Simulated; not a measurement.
Consider the energy change from cell B to cell A (net 1 Co taken out and 1 W added, other atoms rearranged, in a slab cell with one atom a plane). Reaction: cell B + W (bcc) → cell A + Co (hcp). Negative: the products are lower in energy.

Cell A: a stack of composition Mg5Fe3Co2WO5 built on MgO (rock salt, Fm-3m) (100), with 10 atoms on that crystal's sites, 16 atoms, square cell of 3.01 Å (9.0 Å²), symmetry P4mm, 17.3 Å thick under 17 Å of vacuum, in-plane vectors held at the crystal's, which may strain the added film; planes from bottom to top: MgO × 5 | Fe | Co | W | Fe | Co | Fe, its two faces unlike (dipole correction applied); partly filled levels (a metallic host or states in the gap) with PBE; spin state with PBE: parallel moments, net moment 10.9 μB a cell, k-point mesh 16×16×1.
```xyz
16
Lattice="3.0077 0.0000 0.0000 0.0000 3.0077 0.0000 0.0000 0.0000 34.3990" Properties=species:S:1:pos:R:3 pbc="T T T"
Mg     0.0000     0.0000     8.3768
O      1.5039     1.5039     8.3279
Mg     1.5039     1.5039    10.4745
O      0.0000     0.0000    10.4835
Mg     0.0000     0.0000    12.6078
O      1.5039     1.5039    12.6048
Mg     1.5039     1.5039    14.7264
O      0.0000     0.0000    14.7395
Mg     0.0000     0.0000    16.9067
O      1.5039     1.5039    16.8297
Fe     1.5039     1.5039    18.9179
Co     0.0000     0.0000    20.0957
W      1.5039     1.5039    21.6482
Fe     0.0000     0.0000    23.0484
Co     1.5039     1.5039    24.4806
Fe     0.0000     0.0000    25.6466
```

Cell B: a stack of composition Mg5Fe3Co3O5 built on MgO (rock salt, Fm-3m) (100), with 10 atoms on that crystal's sites, 16 atoms, square cell of 3.01 Å (9.0 Å²), symmetry P4mm, 17.1 Å thick under 17 Å of vacuum, in-plane vectors held at the crystal's, which may strain the added film; planes from bottom to top: MgO × 5 | Fe | Co | Fe | Co | Fe | Co, its two faces unlike (dipole correction applied); partly filled levels (a metallic host or states in the gap) with PBE; spin state with PBE: parallel moments, net moment 13.7 μB a cell, k-point mesh 16×16×1.
```yaml
crystal:
  lattice:
    - [3.00773, 0.00000, 0.00000]
    - [0.00000, 3.00773, 0.00000]
    - [0.00000, 0.00000, 34.39902]
  atoms:
    - { symbol: Mg, position: [0.00000, 0.00000, 0.24497] }
    - { symbol: O, position: [0.50000, 0.50000, 0.24355] }
    - { symbol: Mg, position: [0.50000, 0.50000, 0.30596] }
    - { symbol: O, position: [0.00000, 0.00000, 0.30622] }
    - { symbol: Mg, position: [0.00000, 0.00000, 0.36799] }
    - { symbol: O, position: [0.50000, 0.50000, 0.36790] }
    - { symbol: Mg, position: [0.50000, 0.50000, 0.42959] }
    - { symbol: O, position: [0.00000, 0.00000, 0.42995] }
    - { symbol: Mg, position: [0.00000, 0.00000, 0.49295] }
    - { symbol: O, position: [0.50000, 0.50000, 0.49081] }
    - { symbol: Fe, position: [0.50000, 0.50000, 0.55183] }
    - { symbol: Co, position: [0.00000, 0.00000, 0.58657] }
    - { symbol: Fe, position: [0.50000, 0.50000, 0.62740] }
    - { symbol: Co, position: [0.00000, 0.00000, 0.66470] }
    - { symbol: Fe, position: [0.50000, 0.50000, 0.70619] }
    - { symbol: Co, position: [0.00000, 0.00000, 0.73930] }
```

Reference: Co (hcp, P6₃/mmc), 2 atoms in the cell; spin state with PBE: parallel moments, net moment 3.2 μB a cell, k-point mesh 30×30×16 on the run's own vectors. Conventional cell: a = b = 2.493 Å, c = 4.037 Å, α = β = 90.00°, γ = 120.00°.

Reference: W (bcc, Im-3m), 1 atom in the cell; spin state with PBE: run without spin, k-point mesh 26×26×26 on the run's own vectors. Conventional cell: a = 3.184 Å, b = 3.184 Å, c = 3.184 Å, α = 90.00°, β = 90.00°, γ = 90.00°.

Plane-wave PAW calculations with the program, its default PAW set, cutoff 420 eV. The structures are at rest with PBE, within the held lattices. Neutral cells; Fermi-Dirac smearing of at most 0.10 eV in the solids, energies taken to zero width. A dispersion term (D3(BJ), or D4 for r2SCAN) was computed beside these levels and is taken off wherever the name lacks it. Static lattices, no vibrational contributions. Cells are local rest points, mostly with their start's symmetry. The runs are scalar-relativistic, without spin-orbit coupling. The d electrons get no Hubbard U. No search over spin orders was made beyond those shown. Values are for these cell sizes. Cell A has symmetry P4mm and got no random move, so less symmetric positions, which may lie lower, weren't tried. Cell B has symmetry P4mm and got no random move, so less symmetric positions, which may lie lower, weren't tried.

Question: What value does PBE give?

Answer: 0.49 eV, for cell B + W (bcc) → cell A + Co (hcp).
